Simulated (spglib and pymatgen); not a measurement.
Space group I4/mcm (No. 140); a = b = 7.626 Å, c = 10.902 Å, α = β = γ = 90.00°

```tsv
atom	site	symmetry	x	y	z
Cs	4b	-42m	0.0000	0.5000	0.2500
Ca	4c	4/m..	0.0000	0.0000	0.0000
Cl	8h	m.2m	0.2759	0.2241	0.0000
Cl	4a	422	0.0000	0.0000	0.2500
```

**Question.** Generate every atomic position in the conventional cell.

**Answer.** 20 atoms, in fractional coordinates:

| atom | x | y | z |
|---|---|---|---|
| Cs | 0.0000 | 0.5000 | 0.2500 |
| Cs | 0.0000 | 0.5000 | 0.7500 |
| Cs | 0.5000 | 0.0000 | 0.2500 |
| Cs | 0.5000 | 0.0000 | 0.7500 |
| Ca | 0.0000 | 0.0000 | 0.0000 |
| Ca | 0.0000 | 0.0000 | 0.5000 |
| Ca | 0.5000 | 0.5000 | 0.0000 |
| Ca | 0.5000 | 0.5000 | 0.5000 |
| Cl | 0.2241 | 0.2759 | 0.5000 |
| Cl | 0.2241 | 0.7241 | 0.0000 |
| Cl | 0.2759 | 0.2241 | 0.0000 |
| Cl | 0.2759 | 0.7759 | 0.5000 |
| Cl | 0.7241 | 0.2241 | 0.5000 |
| Cl | 0.7241 | 0.7759 | 0.0000 |
| Cl | 0.7759 | 0.2759 | 0.0000 |
| Cl | 0.7759 | 0.7241 | 0.5000 |
| Cl | 0.0000 | 0.0000 | 0.2500 |
| Cl | 0.0000 | 0.0000 | 0.7500 |
| Cl | 0.5000 | 0.5000 | 0.2500 |
| Cl | 0.5000 | 0.5000 | 0.7500 |

Coordinates from mp-1206863 of the Materials Project (computed, not measured). (spglib and pymatgen; tolerance 0.01 Å.)
